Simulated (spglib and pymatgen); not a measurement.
```cif
data_Al4Ba2Te8
_chemical_formula_sum 'Ba2 Al4 Te8'
_space_group_name_H-M_alt 'P4/nbm :1'
_space_group_IT_number 125
_space_group_name_Hall 'P 4 2 -1ab'
_cell_length_a 8.68740
_cell_length_b 8.68740
_cell_length_c 6.74163
_cell_angle_alpha 90.000
_cell_angle_beta 90.000
_cell_angle_gamma 90.000
loop_
_space_group_symop_operation_xyz
  'x, y, z'
  '-y, x, z'
  '-x, -y, z'
  'y, -x, z'
  'x, -y, -z'
  '-y, -x, -z'
  '-x, y, -z'
  'y, x, -z'
  '-x+1/2, -y+1/2, -z'
  'y+1/2, -x+1/2, -z'
  'x+1/2, y+1/2, -z'
  '-y+1/2, x+1/2, -z'
  '-x+1/2, y+1/2, z'
  'y+1/2, x+1/2, z'
  'x+1/2, -y+1/2, z'
  '-y+1/2, -x+1/2, z'
loop_
_atom_site_label
_atom_site_type_symbol
_atom_site_symmetry_multiplicity
_atom_site_Wyckoff_symbol
_atom_site_fract_x
_atom_site_fract_y
_atom_site_fract_z
_atom_site_occupancy
Ba1 Ba 2 a 0.00000 0.00000 0.00000 1
Al1 Al 2 d 0.00000 0.50000 0.50000 1
Al2 Al 2 c 0.00000 0.50000 0.00000 1
Te1 Te 8 m 0.16500 0.33500 0.25062 1
```

Problem. What layers does a cut along (101) meet, and what is the surface unit cell?

Solution. Surface mesh 8.687 Å × 10.996 Å, angle 90.0°, area 95.53 Å². The stacking repeats (up to a lateral shift) every 5.326 Å. Layers (atoms within 0.1 Å grouped), per mesh:

```
layer  height (Å)   atoms  gap to next (Å)
-----  ----------  ------  ---------------
1            0.00     Te2             0.45
2            0.46  Al2 Ba             0.45
3            0.91     Te2             1.76
4            2.67     Te2             0.45
5            3.12  Al2 Ba             0.45
6            3.57     Te2             1.76
```

Coordinates from mp-28505 of the Materials Project (computed, not measured). By spglib and pymatgen, symprec 0.01 Å.
